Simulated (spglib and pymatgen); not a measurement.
Space group Ibam (No. 72); a = 5.7331 Å, b = 10.5801 Å, c = 5.5574 Å, α = β = γ = 90.00°

```tsv
atom	site	symmetry	x	y	z
Be	4a	222	0.0000	0.0000	0.2500
Br	8j	..m	0.2095	0.1134	0.0000
```

In the conventional cell, repeated periodically, the Br atom at (0.2095, 0.1134, 0.0000) of the first cell is replaced by Sc; no atom relaxes.

**Question.** Give the symmetry of the changed crystal and its independent sites.

**Answer.** Monoclinic, point group m (order 2, from 8), Pearson symbol mP12. (No energy is implied.) Sites in one of the equivalent settings:

Space group Pm (No. 6); a = 5.733 Å, b = 5.557 Å, c = 10.580 Å, α = 90.00°, β = 90.00°, γ = 90.00°

```tsv
atom	site	symmetry	x	y	z
Be	2c	1	0.0000	0.2500	0.0000
Br	1b	m	0.7095	0.5000	0.6134
Br	1a	m	0.7905	0.0000	0.8866
Br	1b	m	0.2095	0.5000	0.8866
Br	1a	m	0.2905	0.0000	0.6134
Be	2c	1	0.5000	0.2500	0.5000
Sc	1a	m	0.2095	0.0000	0.1134
Br	1b	m	0.2905	0.5000	0.3866
Br	1a	m	0.7095	0.0000	0.3866
Br	1b	m	0.7905	0.5000	0.1134
```

Coordinates from mp-30139 of the Materials Project (computed, not measured). Analysis: spglib and pymatgen, 0.01 Å.
